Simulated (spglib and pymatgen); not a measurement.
Simulated powder pattern, Fe Kα, λ = 1.93735 Å (kinematic, ideal powder, no thermal factors, no anomalous dispersion; the 14 strongest lines at most, above 1 %, up to 2θ = 90°):

```tsv
2θ (°)	I/Imax (%)
13.29	100
13.89	15
23.58	16
24.91	42
26.93	24
27.72	18
29.92	31
30.48	16
36.89	18
37.56	44
38.28	45
38.73	39
45.23	17
50.86	17
```

Q: Which structure gives this pattern?
A. NaTb(SiO3)2, P-1 (No. 2), a = 5.4797 Å, b = 9.3468 Å, c = 9.6829 Å, α = 117.31°, β = 97.04°, γ = 100.09°
B. NaSc(SiO3)2, C2/c (No. 15), a = 9.9986 Å, b = 9.1545 Å, c = 5.4213 Å, α = γ = 90.00°, β = 107.61°
C. NaTi(SiO3)2, C2/c (No. 15), a = 9.9339 Å, b = 8.8354 Å, c = 5.3124 Å, α = γ = 90.00°, β = 106.17°
D. Na4Sr(SiO3)3, C2 (No. 5), a = 7.7450 Å, b = 10.9348 Å, c = 6.6940 Å, α = γ = 90.00°, β = 125.25°

A: A, NaTb(SiO3)2, P-1 (No. 2), a = 5.4797 Å, b = 9.3468 Å, c = 9.6829 Å, α = 117.31°, β = 97.04°, γ = 100.09°

Other candidates: Na4Sr(SiO3)3, DFT-relaxed, Materials Project mp-1105620; NaSc(SiO3)2, DFT-relaxed, Materials Project mp-7074; NaTi(SiO3)2, DFT-relaxed, Materials Project mp-6465.

Coordinates from mp-1193942 of the Materials Project (computed, not measured). By spglib and pymatgen, symprec 0.01 Å.
